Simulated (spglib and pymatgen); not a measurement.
# Lu(FeGe)$_{6}$ in P6/mmm

Space group P6/mmm (No. 191); a = b = 5.0859 Å, c = 8.1740 Å, α = β = 90.00°, γ = 120.00°

```csv
atom,site,symmetry,x,y,z
Lu,1a,6/mmm,0.0000,0.0000,0.0000
Fe,6i,2mm,0.5000,0.5000,0.2494
Ge,2e,6mm,0.0000,0.0000,0.3457
Ge,2d,-6m2,0.3333,0.6667,0.5000
Ge,2c,-6m2,0.3333,0.6667,0.0000
```

**Question.** Generate every atomic position in the conventional cell.

**Answer.** 13 atoms, in fractional coordinates:

```json
[
 {"atom": "Lu", "x": "0.0000", "y": "0.0000", "z": "0.0000"},
 {"atom": "Fe", "x": "0.0000", "y": "0.5000", "z": "0.2494"},
 {"atom": "Fe", "x": "0.0000", "y": "0.5000", "z": "0.7506"},
 {"atom": "Fe", "x": "0.5000", "y": "0.0000", "z": "0.2494"},
 {"atom": "Fe", "x": "0.5000", "y": "0.0000", "z": "0.7506"},
 {"atom": "Fe", "x": "0.5000", "y": "0.5000", "z": "0.2494"},
 {"atom": "Fe", "x": "0.5000", "y": "0.5000", "z": "0.7506"},
 {"atom": "Ge", "x": "0.0000", "y": "0.0000", "z": "0.3457"},
 {"atom": "Ge", "x": "0.0000", "y": "0.0000", "z": "0.6543"},
 {"atom": "Ge", "x": "0.3333", "y": "0.6667", "z": "0.5000"},
 {"atom": "Ge", "x": "0.6667", "y": "0.3333", "z": "0.5000"},
 {"atom": "Ge", "x": "0.3333", "y": "0.6667", "z": "0.0000"},
 {"atom": "Ge", "x": "0.6667", "y": "0.3333", "z": "0.0000"}
]
```

Coordinates from mp-18450 of the Materials Project (computed, not measured). Worked out with spglib and pymatgen to 0.01 Å.
